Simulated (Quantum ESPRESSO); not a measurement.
Quick settings and what they miss: LuCdNi4 (P1, 6 atoms in the cell)

Self-consistent single point.

```
LuCdNi4
1.0
    0.00000     3.48061     3.48061
    3.48061     0.00000     3.48061
    3.48061     3.48061     0.00000
Lu Cd Ni
1 1 4
Direct
  0.74802   0.74311   0.74476
  0.99544   0.99058   0.01048
  0.37278   0.37199   0.36352
  0.88563   0.38842   0.37438
  0.37024   0.37736   0.86375
  0.37790   0.87854   0.39311
```

Computed with PBEsol, PSlibrary PAW (PBE) pseudopotentials (plane waves; Quantum ESPRESSO 7.5).

Base settings: ecutwfc = 50 Ry; ecutrho = 600 Ry; occupations = smearing; smearing = methfessel-paxton; degauss = 0.0147 Ry; input_dft = pbesol; K_POINTS = automatic 5 5 5 0 0 0; conv_thr = 1e-10 Ry; mixing_beta = 0.7.

Tight run (finer mesh or higher cutoff; not a proven limit): ecutwfc: 50 Ry → 70 Ry; ecutrho: 600 Ry → 840 Ry; conv_thr: 1e-10 Ry → 7.3e-11 Ry; K_POINTS: automatic 5 5 5 0 0 0 → automatic 7 7 7 0 0 0. It gave Fermi level (on the code's own zero) 13.33 eV; pressure -5.60 GPa; largest force (vector length) 1.020 eV/Å.

Quick runs, as changes from the base:
- A: the base itself
- B: ecutwfc: 50 Ry → 35 Ry; ecutrho: 600 Ry → 420 Ry; K_POINTS: automatic 5 5 5 0 0 0 → automatic 4 4 4 0 0 0
- C: ecutwfc: 50 Ry → 25 Ry; ecutrho: 600 Ry → 300 Ry; K_POINTS: automatic 5 5 5 0 0 0 → automatic 4 4 4 0 0 0
- D: ecutwfc: 50 Ry → 30 Ry; ecutrho: 600 Ry → 360 Ry; input_dft: pbesol → default; pseudopotentials: {Lu: Lu.pbe-spdn-kjpaw_psl.1.0.0.UPF, Cd: Cd.pbe-n-kjpaw_psl.1.0.0.UPF, Ni: Ni.pbe-n-kjpaw_psl.1.0.0.UPF} → {Lu: Lu.pz-spdn-kjpaw_psl.1.0.0.UPF, Cd: Cd.pz-n-kjpaw_psl.1.0.0.UPF, Ni: Ni.pz-n-kjpaw_psl.1.0.0.UPF}; K_POINTS: automatic 5 5 5 0 0 0 → automatic 6 6 6 0 0 0 [LDA (PZ)]

Energies are extrapolated to zero smearing width, which holds to low order in the width alone (under cold and Methfessel-Paxton smearing the free energy itself is taken).

Dashes: energy of D, another energy zero.

† marks runs with another functional, U, potentials or spin treatment: their distance from the tight run is not a convergence error alone.

The count of work is k-points × plane waves × bands × iterations; it is no time. Core times come from one kind of shared machine and are given to one figure; runs under 30 s give none.

The starting cell comes from a database of computed structures (which also holds hypothetical and non-ambient phases and stackings), without a prior relaxation at this level. Its atoms were displaced at random from the sites of space group no. 216. Spin polarisation is off. In the base run, with a pressure of about -7 GPa the cell is away from its equilibrium volume at this level. In the base run, forces exceed 1 eV/Å.

```tsv
run	energy less tight (meV/atom)	pressure less tight (GPa)	largest miss in a force vector (eV/Å)	count of work / tight	core time / tight (rough)
A	13.4	-0.94	0.047	0.22	0.3
B	53.9	-0.96	0.093	0.070	0.1
C	1516.3	-115.17	0.147	0.046	0.08
D†	–	-22.48	0.074	0.19	0.2
```

Among the runs at the tight run's level, the energy misses run from 13.4 to 1516.3 meV/atom.

Left out of this page: 2 runs of the series outside the window shown, repeating another row's setting, or not comparable.
